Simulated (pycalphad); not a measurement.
Source of the numbers: pycalphad with the COST 507 light-alloy database (1999); pressure 1 atm. These are 1990s assessments: newer ones move some temperatures and phases. The system is extrapolated from its subsystems; higher-order compounds may be missing. Amounts are mole fractions of atoms.

Problem. Give the equilibrium state of Al-2.67Mg-0.42Mn-0.62Fe (at.%) at 657 °C.

Solution. liquid, fraction 0.983, with 2.7 Mg, 0.30 Mn, 0.51 Fe at.%; AL6MN, fraction 0.017, with no Mg, 7.3 Mn, 7.0 Fe at.%.

Problem. Give the equilibrium state of Al-2.67Mg-0.42Mn-0.62Fe (at.%) at 377 °C.

Solution. 
```
T = 650.00 K, P = 101325 Pa, N = 1 mol of atoms
G = -24043 J/mol, H = 8259 J/mol, S = 49.70 J/(mol K)  (SER reference)
chemical potentials (J/mol): Al -22525, Mg -38208, Mn -125834, Fe -129798
phase             fraction      x(Al)      x(Mg)      x(Mn)      x(Fe)
FCC_A1              0.9273     0.9712     0.0288   1.24e-05   2.09e-06
AL6MN               0.0727     0.8571       none     0.0576     0.0852
```

Database names, with the compositions (at.%) that they take in these runs: AL6MN: Al 86 Fe 7-9 Mn 6. FCC_A1 is fcc. An entry "none" or "no" means that the model of the phase leaves that element out.
